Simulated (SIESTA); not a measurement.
SIESTA 5.4.2, DFT, PBE, numerical atomic orbitals DZP, PseudoDojo PBE standard norm-conserving (rewritten from UPF to PSML): RbSc(MoO4)2 (from the phase in space group 164, mp-1209180) (O8ScRbMo2), 12 atoms, spin-polarised from a ferromagnetic start (2 μB on Mo), ending non-magnetic. Basis and mesh were picked for this test and aren't claimed converged.

| Item | Value |
|---|---|
| cell | 5.91, 5.91, 7.80 Å; 90, 90, 120° |
| task | scf |
| k mesh | 4×4×2 |
| PAO.BasisSize | DZP |
| PAO.EnergyShift | 0.01 Ry |
| MeshCutoff | 300 Ry |
| ElectronicTemperature | 300 K |
| MaxSCFIterations | 200 |
| SCF.DM.Tolerance | 0.0001 |
| Spin | polarized |
| Diag.ParallelOverK | true |
| SolutionMethod | diagon (default) |
| Diag.Algorithm | Divide-and-Conquer (default) |
| SCF.H.Tolerance | 0.001 eV (default) |
| SCF.Mixer.Variant | stable (default) |
| k-points (for each spin) | 23 |
| basis orbitals | 170 |
| electrons | 96 |
| real-space mesh | 54×54×90 |

Settings of this run: SCF.Mixer.Method = Pulay, SCF.Mixer.Weight = 0.01, SCF.Mixer.History = 6, SCF.Mix.First = true, SCF.Mix = Hamiltonian, SCF.Mix.Spin = all, SCF.Mixer.Restart = 0; 2 ranks.

```
iteration  FreeEng (eV)     dDmax  dHmax (eV)
---------  ------------  --------  ----------
1          -9414.492180  0.798523   27.168429
2          -9418.024090  0.003356   26.448494
3          -9464.664440  0.167856   10.477162
4          -9478.784035  0.055447    4.287527
5          -9476.285283  0.023601    6.853366
6          -9476.592921  0.049535    4.753421
7          -9477.159007  0.040955    6.978637
8          -9471.405477  0.054475    8.912241
9          -9478.386285  0.042597    4.804817
10         -9478.930203  0.031097    2.977127
11         -9478.075254  0.009076    3.751950
12         -9479.486905  0.016481    1.614634
13         -9479.674611  0.014978    0.324146
14         -9479.678251  0.002341    0.244149
…                     …         …           …
20         -9479.691919  0.003792    0.370696
21         -9479.695759  0.001276    0.021417
22         -9479.695768  0.000055    0.019027
23         -9479.695882  0.000409    0.024635
24         -9479.695879  0.000021    0.023787
25         -9479.695894  0.000071    0.019353
26         -9479.695896  0.000455    0.010956
27         -9479.695897  0.000005    0.010871
…                     …         …           …
32         -9479.695994  0.000236    0.001995
33         -9479.695994  0.000001    0.001978
34         -9479.695994  0.000009    0.002216
35         -9479.695994  0.000011    0.002057
36         -9479.695994  0.000008    0.001862
37         -9479.695994  0.000020    0.001248
38         -9479.695994  0.000014    0.001062
39         -9479.695994  0.000006    0.000986
```

It converged after 39 SCF iterations.

The cycle is slow. Which setting should be changed?

This is not unique; one that fits is SCF.Mixer.Weight = 0.5 (14 SCF iterations) or SCF.Mixer.Weight = 0.25 (15 SCF iterations) or SCF.Mixer.Weight = 0.8 (15 SCF iterations), all else kept. The first change moves the result by: energy under 0.001 meV/atom, forces (largest component) 0.37 meV/Å, pressure under 0.001 GPa, site moments under 0.001 μB. Counts are of single runs.
